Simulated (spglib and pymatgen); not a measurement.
```cif
data_Ce8Ge20Ir12
_chemical_formula_sum 'Ce8 Ge20 Ir12'
_space_group_name_H-M_alt 'Ibam'
_space_group_IT_number 72
_space_group_name_Hall '-I 2 2c'
_cell_length_a 10.26915
_cell_length_b 11.91200
_cell_length_c 6.09545
_cell_angle_alpha 90.000
_cell_angle_beta 90.000
_cell_angle_gamma 90.000
loop_
_atom_site_label
_atom_site_type_symbol
_atom_site_symmetry_multiplicity
_atom_site_Wyckoff_symbol
_atom_site_fract_x
_atom_site_fract_y
_atom_site_fract_z
_atom_site_occupancy
Ce1 Ce 8 j 0.27292 0.13501 0.00000 1
Ge1 Ge 4 b 0.00000 0.50000 0.25000 1
Ge2 Ge 8 g 0.00000 0.22239 0.25000 1
Ge3 Ge 8 j 0.33906 0.40134 0.00000 1
Ir1 Ir 4 a 0.00000 0.00000 0.25000 1
Ir2 Ir 8 j 0.10962 0.35825 0.00000 1
```

Question: Decompose the zone-centre vibrations into irreducible representations and say which are IR or Raman active.

Answer: Point group mmm, 20 atoms in the primitive cell, 60 modes. Γ = 7Ag + 10B1g + 6B2g + 7B3g + 4Au + 7B1u + 9B2u + 10B3u. Acoustic: B1u + B2u + B3u. IR active: 6B1u + 8B2u + 9B3u. Raman active: 7Ag + 10B1g + 6B2g + 7B3g. Silent: 4Au. (Labels as in phonopy's character tables, standard setting.)

Question: Which tensor components does the point group allow?

Answer: 
```
Quantity                                                                               Result
------------------------  -------------------------------------------------------------------
Point group                                                                               mmm
Centre of inversion                                                                       yes
Chiral (Sohncke) group                                                                     no
Spontaneous polarisation                                                            forbidden
Dielectric tensor                                       3 independent; non-zero ε11, ε22, ε33
Piezoelectric tensor                                                                 all zero
Elastic tensor            9 independent; non-zero C11, C12, C13, C22, C23, C33, C44, C55, C66
```

(Cartesian frame: a along x, b in the xy plane; Voigt indices.)

Structure: Materials Project mp-1188091, relaxed with DFT. Worked out with spglib and pymatgen to 0.01 Å.
